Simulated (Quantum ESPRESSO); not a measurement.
# How field gradients follow strain in Ca3SbP (Pm-3m)

```yaml
crystal:
  lattice:
    - [5.38244, 0.00000, 0.00000]
    - [0.00000, 5.38244, 0.00000]
    - [0.00000, 0.00000, 5.38244]
  atoms:
    - { symbol: Ca, position: [0.00000, 0.50000, 0.50000] }
    - { symbol: Ca, position: [0.50000, 0.00000, 0.50000] }
    - { symbol: Ca, position: [0.50000, 0.50000, 0.00000] }
    - { symbol: Sb, position: [0.00000, 0.00000, 0.00000] }
    - { symbol: P, position: [0.50000, 0.50000, 0.50000] }
```
The cell was made here from a computed Materials Project entry: atoms relaxed in the unchanged cell (PBE without dispersion, pw.x of a modified build of Quantum ESPRESSO, symmetry kept). The parent is Ca3SbP in Pm-3m; whether this form has been observed was not checked. Stability against distortions was not tested.

The last row's change in full: strained by +2 % along the cube axis and by -1 % across it, atoms relaxed (PBE, pw.x of Quantum ESPRESSO); the other rows go along the same path.

Method: field gradients by PBE PAW (JTH datasets; density from pw.x of Quantum ESPRESSO, gradients reconstructed from it by a script), 20 Ha, k-mesh 4×4×4 through Γ. Values are those of the named site's first atom. Cores are frozen. Ca, Sb, P had no test against all-electron runs. Spin–orbit coupling is left out, a limit on Sb.

Unchanged cell: Vzz Ca1 (a.u.) = -0.837, Vzz Ca2 (a.u.) = -0.837, Vzz Sb (a.u.) = 0.000, Vzz P (a.u.) = 0.000.

Problem. How do these values move along the path (axial strain (%): -2, +2)?

Solution. 
```csv
axial strain (%),Vzz Ca1 (a.u.),Vzz Ca2 (a.u.),Vzz Sb (a.u.),Vzz P (a.u.)
-2,-0.779,-0.960,-0.257,-0.111
0,-0.837,-0.837,0.000,0.000
+2,-0.898,-0.722,0.257,0.106
```

As single numbers, gradients under 0.02 a.u. lie near what cutoff and mesh leave (some 0.003 a.u. in our sweeps); these rows share cutoff and mesh counts, so their differences are steadier.
